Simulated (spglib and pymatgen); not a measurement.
Simulated powder pattern, Fe Kα, λ = 1.93735 Å (kinematic, ideal powder, no thermal factors, no anomalous dispersion; the 14 strongest lines at most, above 1 %, up to 2θ = 90°):

```csv
2θ (°),I/Imax (%)
38.74,63
44.36,15
46.78,16
50.71,26
53.38,100
53.62,30
55.49,28
58.22,36
61.65,17
77.79,7.4
80.80,14
81.39,8.0
83.12,18
86.77,7.1
```

**Question.** Pick the candidate that matches the pattern.
A. LaSi3Rh, I4mm (No. 107), a = b = 4.2697 Å, c = 9.8693 Å, α = β = γ = 90.00°
B. La(SiRh)2, I4/mmm (No. 139), a = b = 4.1236 Å, c = 10.3461 Å, α = β = γ = 90.00°
C. LaNi4Rh, Cmmm (No. 65), a = 4.8805 Å, b = 9.0480 Å, c = 3.9822 Å, α = β = γ = 90.00°
D. Ni2RhS4, Imma (No. 74), a = 6.7132 Å, b = 6.7745 Å, c = 9.5323 Å, α = β = γ = 90.00°

**Answer.** C, LaNi4Rh, Cmmm (No. 65), a = 4.8805 Å, b = 9.0480 Å, c = 3.9822 Å, α = β = γ = 90.00°

Other candidates: La(SiRh)2, DFT-relaxed, Materials Project mp-5936; Ni2RhS4, DFT-relaxed, Materials Project mp-675691; LaSi3Rh, DFT-relaxed, Materials Project mp-1070124.

The structure is the DFT-relaxed one (GGA, GGA+U or r2SCAN) of Materials Project entry mp-1222858. (spglib and pymatgen; tolerance 0.01 Å.)
